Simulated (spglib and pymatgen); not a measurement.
Total pair distribution g(r) of the ideal crystal, all pairs weighted alike, broadened by a Gaussian of σ = 0.08 Å:

```json
[
 {"r (Å)": "2.0", "g(r)": "0.00"},
 {"r (Å)": "2.1", "g(r)": "0.01"},
 {"r (Å)": "2.2", "g(r)": "0.20"},
 {"r (Å)": "2.3", "g(r)": "1.39"},
 {"r (Å)": "2.4", "g(r)": "2.74"},
 {"r (Å)": "2.5", "g(r)": "2.13"},
 {"r (Å)": "2.6", "g(r)": "0.84"},
 {"r (Å)": "2.7", "g(r)": "0.70"},
 {"r (Å)": "2.8", "g(r)": "1.34"},
 {"r (Å)": "2.9", "g(r)": "2.62"},
 {"r (Å)": "3.0", "g(r)": "3.95"},
 {"r (Å)": "3.1", "g(r)": "1.91"},
 {"r (Å)": "3.2", "g(r)": "0.73"},
 {"r (Å)": "3.3", "g(r)": "1.02"},
 {"r (Å)": "3.4", "g(r)": "0.58"},
 {"r (Å)": "3.5", "g(r)": "0.08"},
 {"r (Å)": "3.6", "g(r)": "0.00"},
 {"r (Å)": "3.7", "g(r)": "0.00"},
 {"r (Å)": "3.8", "g(r)": "0.03"},
 {"r (Å)": "3.9", "g(r)": "0.29"},
 {"r (Å)": "4.0", "g(r)": "0.97"},
 {"r (Å)": "4.1", "g(r)": "1.11"},
 {"r (Å)": "4.2", "g(r)": "0.81"},
 {"r (Å)": "4.3", "g(r)": "1.08"},
 {"r (Å)": "4.4", "g(r)": "0.96"},
 {"r (Å)": "4.5", "g(r)": "1.09"},
 {"r (Å)": "4.6", "g(r)": "1.49"},
 {"r (Å)": "4.7", "g(r)": "1.23"},
 {"r (Å)": "4.8", "g(r)": "1.35"},
 {"r (Å)": "4.9", "g(r)": "1.28"},
 {"r (Å)": "5.0", "g(r)": "1.05"},
 {"r (Å)": "5.1", "g(r)": "1.30"},
 {"r (Å)": "5.2", "g(r)": "1.45"},
 {"r (Å)": "5.3", "g(r)": "1.22"},
 {"r (Å)": "5.4", "g(r)": "0.87"},
 {"r (Å)": "5.5", "g(r)": "0.56"},
 {"r (Å)": "5.6", "g(r)": "1.20"},
 {"r (Å)": "5.7", "g(r)": "1.13"},
 {"r (Å)": "5.8", "g(r)": "0.70"},
 {"r (Å)": "5.9", "g(r)": "1.04"},
 {"r (Å)": "6.0", "g(r)": "1.05"}
]
```

**Question.** Which structure gives this pair distribution?
A. Dy3(P3Pd10)2, Fm-3m (No. 225), a = b = c = 12.1863 Å, α = β = γ = 90.00°
B. DyGePd, Imm2 (No. 44), a = 4.3340 Å, b = 20.8959 Å, c = 7.4949 Å, α = β = γ = 90.00°
C. DyGePd, Pmmn, origin choice 1 (No. 59), a = 4.3464 Å, b = 13.8992 Å, c = 7.4847 Å, α = β = γ = 90.00°
D. P2Pd2O7, C2/c (No. 15), a = 13.1840 Å, b = 5.2842 Å, c = 8.0286 Å, α = γ = 90.00°, β = 97.64°

**Answer.** A, Dy3(P3Pd10)2, Fm-3m (No. 225), a = b = c = 12.1863 Å, α = β = γ = 90.00°

Other candidates: DyGePd, DFT-relaxed, Materials Project mp-1190638; P2Pd2O7, DFT-relaxed, Materials Project mp-554320; DyGePd, DFT-relaxed, Materials Project mp-1190104.

Structure: Materials Project mp-1213204, relaxed with DFT. By spglib and pymatgen, symprec 0.01 Å.
